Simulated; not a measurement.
Breaking a bond: B2, triplet.

ROMP2 = MP2 on ROHF/cc-pVDZ, frozen core run with an electronic-structure code; NEVPT4(SD) = FIC NEVPT4(SD) on CASSCF(6,8)/cc-pVDZ, frozen core run with an electronic-structure code; MRCISD+Q = FIC MRCISD+Q on CASSCF(6,8)/cc-pVDZ, frozen core run with an electronic-structure code; FCI = full CI/cc-pVDZ, frozen core run with an electronic-structure code.

Energies are in mEh, each relative to the lowest point of its own curve near equilibrium.

```
R / Å  ROMP2  NEVPT4(SD)  MRCISD+Q    FCI
-----  -----  ----------  --------  -----
1.22   153.4       135.2     135.1  135.1
1.30    96.1        75.5      75.4   75.4
1.38    61.5        37.4      37.4   37.4
1.43    48.5        21.9      21.9   21.8
1.53    23.4         4.5       4.5    4.5
1.58    13.9         0.9       0.9    0.9
1.61     9.6         0.0       0.0    0.0
1.66     4.5         0.1       0.1    0.1
1.73     0.8         2.9       2.9    2.9
1.79     0.0         7.1       7.1    7.2
1.88     1.7        15.4      15.4   15.4
```

The scan ran from 1.22 to 6.57 Å; beyond the distances shown full CI changes its symmetry label. The T1 diagnostic of CCSD on the restricted reference of ROMP2 exceeds 0.045 at 1.53 to 1.88 Å. Also computed but left out beside FCI, since their determinant holds another spin at the minimum (<S²> over 0.7 above the pure value): UHF, UMP2, UCCSD, UCCSD(T), UHF/3-21G, UMP2/3-21G.
